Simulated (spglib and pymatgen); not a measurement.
## Er4Ge6Rh7 in Im-3m

```cif
data_Er8Ge12Rh14
_chemical_formula_sum 'Er8 Ge12 Rh14'
_space_group_name_H-M_alt 'Im-3m'
_space_group_IT_number 229
_space_group_name_Hall '-I 4 2 3'
_cell_length_a 8.30130
_cell_length_b 8.30130
_cell_length_c 8.30130
_cell_angle_alpha 90.000
_cell_angle_beta 90.000
_cell_angle_gamma 90.000
loop_
_atom_site_label
_atom_site_type_symbol
_atom_site_symmetry_multiplicity
_atom_site_Wyckoff_symbol
_atom_site_fract_x
_atom_site_fract_y
_atom_site_fract_z
_atom_site_occupancy
Er1 Er 8 c 0.25000 0.25000 0.25000 1
Ge1 Ge 12 e 0.00000 0.00000 0.32085 1
Rh1 Rh 12 d 0.00000 0.25000 0.50000 1
Rh2 Rh 2 a 0.00000 0.00000 0.00000 1
```

Question: Decompose the zone-centre vibrations into irreducible representations and say which are IR or Raman active.

Answer: Point group m-3m, 17 atoms in the primitive cell, 51 modes. Γ = A1g + A2g + 2Eg + 2T1g + 2T2g + A2u + Eu + 7T1u + 3T2u. Acoustic: T1u. IR active: 6T1u. Raman active: A1g + 2Eg + 2T2g. Silent: A2g + 2T1g + A2u + Eu + 3T2u. (Labels as in phonopy's character tables, standard setting.)

The structure is the DFT-relaxed one (GGA, GGA+U or r2SCAN) of Materials Project entry mp-1106353. By spglib and pymatgen, symprec 0.01 Å.
